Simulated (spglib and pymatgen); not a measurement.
Space group P2₁2₁2₁ (No. 19); a = 7.263 Å, b = 7.388 Å, c = 12.966 Å, α = 90.00°, β = 90.00°, γ = 90.00°

```
atom  site  symmetry       x       y       z
----  ----  --------  ------  ------  ------
Rb      4a         1  0.3291  0.1507  0.2889
Rb      4a         1  0.9060  0.1008  0.0824
Sb      4a         1  0.0912  0.0558  0.5344
Sb      4a         1  0.1723  0.6706  0.1190
```

List the spots of the zero-order Laue zone for the beam along [112].

one of each Friedel pair, out to 0.62 1/Å (kinematic intensities, thin crystal, no double diffraction; above 0.5 % of the strongest):

```json
[
 {"hkl": "1 -1 0", "g (1/Å)": "0.193", "d (Å)": "5.179", "I (%)": "1.2"},
 {"hkl": "1 1 -1", "g (1/Å)": "0.208", "d (Å)": "4.810", "I (%)": "11"},
 {"hkl": "0 2 -1", "g (1/Å)": "0.281", "d (Å)": "3.553", "I (%)": "100"},
 {"hkl": "2 0 -1", "g (1/Å)": "0.286", "d (Å)": "3.497", "I (%)": "24"},
 {"hkl": "2 -2 0", "g (1/Å)": "0.386", "d (Å)": "2.590", "I (%)": "20"},
 {"hkl": "2 2 -2", "g (1/Å)": "0.416", "d (Å)": "2.405", "I (%)": "12"},
 {"hkl": "1 -3 1", "g (1/Å)": "0.436", "d (Å)": "2.295", "I (%)": "2.6"},
 {"hkl": "3 -1 -1", "g (1/Å)": "0.441", "d (Å)": "2.265", "I (%)": "3.4"},
 {"hkl": "1 3 -2", "g (1/Å)": "0.456", "d (Å)": "2.195", "I (%)": "37"},
 {"hkl": "3 1 -2", "g (1/Å)": "0.461", "d (Å)": "2.168", "I (%)": "12"},
 {"hkl": "0 4 -2", "g (1/Å)": "0.563", "d (Å)": "1.776", "I (%)": "1.7"},
 {"hkl": "4 0 -2", "g (1/Å)": "0.572", "d (Å)": "1.749", "I (%)": "5.7"},
 {"hkl": "3 -3 0", "g (1/Å)": "0.579", "d (Å)": "1.726", "I (%)": "6.4"},
 {"hkl": "2 -4 1", "g (1/Å)": "0.612", "d (Å)": "1.633", "I (%)": "4.2"},
 {"hkl": "4 -2 -1", "g (1/Å)": "0.618", "d (Å)": "1.617", "I (%)": "6.1"},
 {"hkl": "3 3 -3", "g (1/Å)": "0.624", "d (Å)": "1.603", "I (%)": "18"}
]
```

Structure: Materials Project mp-7444, relaxed with DFT. By spglib and pymatgen, symprec 0.01 Å.
